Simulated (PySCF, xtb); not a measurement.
CH6AsBO2, SMILES COB(O)[AsH2].

GFN2-xTB run with xtb at its own geometry gives an orbital gap of 5.28 eV and a dipole moment of 2.66 D.

The structure is a stationary point at r2SCAN-D4/def2-SVP. This is a generated structure with no PubChem entry under its InChIKey; it may be hypothetical. Other conformers were not sampled.

Problem. What does PySCF with B3LYP/def2-TZVP give? (Estimate from the structure and the level; the computed values follow.)

Solution. gap 6.88 eV (levels -6.99 and -0.11 eV), dipole 1.59 D.
